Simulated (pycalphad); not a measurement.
Source of the numbers: pycalphad with the COST 507 light-alloy database (1999); pressure 1 atm. The database dates from 1999; later assessments differ in places, in temperatures and in the compounds included. Phase fractions are per mole of atoms.

Problem. Give the equilibrium state of Al-12.12Cu-0.58Li (at.%) at 500 K.

Solution. fcc, fraction 0.634, with 0.07 Cu, 0.10 Li at.%; ALCU_THETA, fraction 0.301, with 33.3 Cu, no Li at.%; ALCULI_TB, fraction 0.065, with 32.0 Cu, 8.0 Li at.%.

Problem. Give the equilibrium state of Al-12.12Cu-0.58Li (at.%) at 850 K.

Solution. liquid, fraction 0.894, with 13.4 Cu, 0.61 Li at.%; fcc, fraction 0.106, with 1.5 Cu, 0.35 Li at.%.

Database names, with the compositions (at.%) that they take in these runs: ALCU_THETA: Al 67 Cu 32; ALCULI_TB: Al 60 Cu 32 Li 8. An entry "none" or "no" means that the model of the phase leaves that element out.
